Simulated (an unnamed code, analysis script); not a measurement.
## ZrOs: E(M) from dE/dM

For ZrOs, rebuild E(M) from the holding fields alone, and find where a free run should settle.

Program: the unnamed code. Level of theory: PBE, PAW set soft_2. Results are calculated unless marked as measured.

## 1. The structure

Symmetry: Pm-3m, No. 221, cubic system. Conventional cell: a = 3.263 Å, b = 3.263 Å, c = 3.263 Å, α = 90.00°, β = 90.00°, γ = 90.00°. Nearest to Zr lie 8 Os at 2.83 Å. Nearest to Os lie 8 Zr at 2.83 Å. Farther neighbours are not listed.

## 2. One of the runs

input.yaml reads:

```yaml
crystal:
  lattice:
    - [3.263, 0.0, 0.0]
    - [0.0, 3.263, 0.0]
    - [0.0, 0.0, 3.263]
  atoms:
    - { symbol: Zr, position: [0.5, 0.5, 0.5] }
    - { symbol: Os, position: [0.0, 0.0, 0.0], spin: 0.129 }
magnetization:
  spin_polarized: true
  initial_magnetization: 0.129
  spin_locking: { lock_magnetization: hard }
kpoints:
  mp_grid: { grid: [10, 10, 10] }
hamiltonian:
  xc: pbe
scf:
  occupations: { method: fermi_dirac, width: 0.05 }
  max_iter: 120
  convergence: { dr2_threshold: 1.0e-08 }
basis:
  ecutwfc: 420.0
```

On the command line:

```bash
dft run input.yaml --threads 1 --pin off --max-ram 2048MiB --backend cpu --events-out ev --progress --plain --runs-dir out
```

Numbers of over 12 decimals in the logs are rounded to 6 here.

Log:

```text
Engine: dft, aarch64-unknown-linux-gnu
Pseudopotentials: kind: paw
Pseudopotential: Zr, paw, valence charge 12, recommended cutoff 420 eV (normal), Zr.paw
Pseudopotential: Os, paw, valence charge 16, recommended cutoff 420 eV (normal), Os.paw
Functional definition: PBE
  parameter kappa = 0.804
  parameter beta = 0.066725
  exchange = pbe_x(kappa = kappa, mu = beta*pi^2/3)
[...]
E_nonlocal   = 76.877216
  E_hartree    = 574.447799
  E_xc         = -429.867978
  E_vxc        = -476.906724  (∫ρ·V_xc dr)
  E_paw        = -11965.586209  (= ΣΔE_a)
  E_vpaw       = -289.719061  (= ΣTr[D̂ρ^β])
  E_aug_tail   = -0.000049  (compensation charges beyond the density's cutoff)
  E_ewald      = -3183.681749
  E_smearing   = -0.004922  (= −TS)
  E_closure    = -0.000000  (closes the sum)
  Σ components = -15569.447501   (vs F -15569.447501, Δ=0.00e0)
[key lines of the parts left out:]
SCF converged after 11 iterations
Magnetization: 0.1290 μB (14.0645 up, 13.9355 down)
Free energy (F): -15569.447501 eV
Fermi energy:    19.891433 (↑ 20.251036, ↓ 19.531829) eV
```

Elapsed: 5.2 s, on 1 thread of Arm Neoverse V2, shared host; peak memory 0.33 GiB.

## 3. The table

The runs differ in the fixed total moment M alone. Energies count from a run without spin. The field is B = (E_F↑ − E_F↓)/2μB.

| M (μB a cell) | E (meV a cell) | B (T) |
| --- | --- | --- |
| 0.129 | 26.61 | 6213 |
| 0.257 | ? | 9008 |
| 0.386 | 158.22 | 10892 |
| 0.514 | 245.12 | 12388 |
| 0.643 | 340.64 | 13135 |
| 0.771 | 440.10 | 13715 |
| 0.9 | 544.91 | 14371 |

Wanted: E at M = 0.257 μB.

## 4. The relation

Moving δN electrons from the down to the up channel costs (E_F↑ − E_F↓) δN and raises M by 2 μB δN, so dE/dM = (E_F↑ − E_F↓)/2μB = B, and one tesla is 0.05788 meV per μB. Between neighbours the trapezoid rule gives ΔE ≈ ½ (B₁ + B₂) ΔM × 0.05788:

| from M | to M | ΔE by the rule (meV) | ΔE of the runs (meV) |
| --- | --- | --- | --- |
| 0.129 | 0.257 | 56.39 | ? |
| 0.257 | 0.386 | 74.30 | ? |
| 0.386 | 0.514 | 86.24 | 86.90 |
| 0.514 | 0.643 | 95.29 | 95.53 |
| 0.643 | 0.771 | 99.47 | 99.46 |
| 0.771 | 0.9 | 104.86 | 104.80 |

So E(0.257) ≈ 26.61 + ½ × (6213 + 9008) × 0.128 × 0.05788 = 83.00 meV.

## 5. What came out

| Item | Value |
| --- | --- |
| predicted energy | 83.0 meV |
| computed energy | 83.7 meV |

In words: The rule predicts 83.00 meV, and the run gave 83.67 meV; the trapezoid rule takes B as linear between the points. The field is positive throughout, so E rises with M over the whole range and no moment in it is held without a field. Only parallel starts were used; spin–orbit coupling and spin fluctuations are left out.

[Logs and program files are shortened in this print: banners, set-up blocks, solver, clock and traceback lines can be left out without a mark of their own.]

[Logs are printed without paths, hosts, clocks, repeated set-up lines and the standing remarks that a program may print on its own settings, such as how far it seeks lower states.]

[Hosts, paths, dates, database ids (printed as entryN), source tags and the programs' standing remarks are cut or masked in the printed files.]
